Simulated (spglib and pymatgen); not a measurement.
**In2Ni3Se2: a form to analyse**

Space group R-3m, hexagonal axes (No. 166); a = 5.420 Å, b = 5.420 Å, c = 14.152 Å, α = 90.00°, β = 90.00°, γ = 120.00°

| atom | site | symmetry | x | y | z |
|---|---|---|---|---|---|
| In | 3a | -3m | 0.0000 | 0.0000 | 0.0000 |
| In | 3b | -3m | 0.0000 | 0.0000 | 0.5000 |
| Ni | 9d | .2/m | 0.5000 | 0.5000 | 0.5000 |
| Se | 6c | 3m | 0.0000 | 0.0000 | 0.2828 |

### Question
Which lines does a powder of this crystal give with Cu Kα radiation (λ = 1.54184 Å)?

### Answer
Simulated powder pattern, Cu Kα, λ = 1.54184 Å (kinematic, ideal powder, no thermal factors, no anomalous dispersion; the 30 strongest lines at most, above 1 %, up to 2θ = 90°):

```json
[
 {"2θ (°)": "18.81", "d (Å)": "4.717", "I/Imax (%)": "14", "hkl": "(0003)"},
 {"2θ (°)": "19.93", "d (Å)": "4.455", "I/Imax (%)": "3.6", "hkl": "(1 0 -1 1)"},
 {"2θ (°)": "31.67", "d (Å)": "2.825", "I/Imax (%)": "78", "hkl": "(1 0 -1 4)"},
 {"2θ (°)": "33.05", "d (Å)": "2.710", "I/Imax (%)": "98", "hkl": "(1 1 -2 0)"},
 {"2θ (°)": "37.09", "d (Å)": "2.424", "I/Imax (%)": "3.4", "hkl": "(0 1 -1 5)"},
 {"2θ (°)": "38.15", "d (Å)": "2.359", "I/Imax (%)": "29", "hkl": "(0006)"},
 {"2θ (°)": "38.30", "d (Å)": "2.350", "I/Imax (%)": "30", "hkl": "(1 1 -2 3)"},
 {"2θ (°)": "38.90", "d (Å)": "2.315", "I/Imax (%)": "30", "hkl": "(0 2 -2 1)"},
 {"2θ (°)": "40.49", "d (Å)": "2.228", "I/Imax (%)": "42", "hkl": "(2 0 -2 2)"},
 {"2θ (°)": "46.43", "d (Å)": "1.956", "I/Imax (%)": "100", "hkl": "(0 2 -2 4)"},
 {"2θ (°)": "49.06", "d (Å)": "1.857", "I/Imax (%)": "15", "hkl": "(1 0 -1 7)"},
 {"2θ (°)": "50.52", "d (Å)": "1.807", "I/Imax (%)": "29", "hkl": "(2 0 -2 5)"},
 {"2θ (°)": "51.35", "d (Å)": "1.779", "I/Imax (%)": "7.0", "hkl": "(1 1 -2 6)"},
 {"2θ (°)": "55.51", "d (Å)": "1.655", "I/Imax (%)": "5.0", "hkl": "(0 1 -1 8)"},
 {"2θ (°)": "58.17", "d (Å)": "1.586", "I/Imax (%)": "27", "hkl": "(2 1 -3 4)"},
 {"2θ (°)": "58.71", "d (Å)": "1.572", "I/Imax (%)": "6.7", "hkl": "(0009)"},
 {"2θ (°)": "59.04", "d (Å)": "1.565", "I/Imax (%)": "18", "hkl": "(3 0 -3 0)"},
 {"2θ (°)": "62.54", "d (Å)": "1.485", "I/Imax (%)": "6.8", "hkl": "(3 0 -3 3)+(0 3 -3 3)"},
 {"2θ (°)": "66.15", "d (Å)": "1.413", "I/Imax (%)": "20", "hkl": "(2 0 -2 8)"},
 {"2θ (°)": "69.35", "d (Å)": "1.355", "I/Imax (%)": "40", "hkl": "(2 2 -4 0)+(1 0 -1 10)"},
 {"2θ (°)": "70.64", "d (Å)": "1.334", "I/Imax (%)": "9.5", "hkl": "(2 1 -3 7)"},
 {"2θ (°)": "75.96", "d (Å)": "1.253", "I/Imax (%)": "3.9", "hkl": "(1 2 -3 8)"},
 {"2θ (°)": "78.24", "d (Å)": "1.222", "I/Imax (%)": "11", "hkl": "(1 3 -4 4)"},
 {"2θ (°)": "79.00", "d (Å)": "1.212", "I/Imax (%)": "17", "hkl": "(0 2 -2 10)"},
 {"2θ (°)": "82.01", "d (Å)": "1.175", "I/Imax (%)": "17", "hkl": "(2 2 -4 6)"},
 {"2θ (°)": "82.48", "d (Å)": "1.169", "I/Imax (%)": "3.0", "hkl": "(4 0 -4 1)"},
 {"2θ (°)": "83.50", "d (Å)": "1.158", "I/Imax (%)": "4.4", "hkl": "(0 4 -4 2)"},
 {"2θ (°)": "87.60", "d (Å)": "1.114", "I/Imax (%)": "15", "hkl": "(4 0 -4 4)"},
 {"2θ (°)": "88.34", "d (Å)": "1.106", "I/Imax (%)": "6.7", "hkl": "(2 1 -3 10)"},
 {"2θ (°)": "89.55", "d (Å)": "1.095", "I/Imax (%)": "5.2", "hkl": "(1 3 -4 7)"}
]
```

The structure is the DFT-relaxed one (GGA, GGA+U or r2SCAN) of Materials Project entry mp-1078086. Analysis: spglib and pymatgen, 0.01 Å.
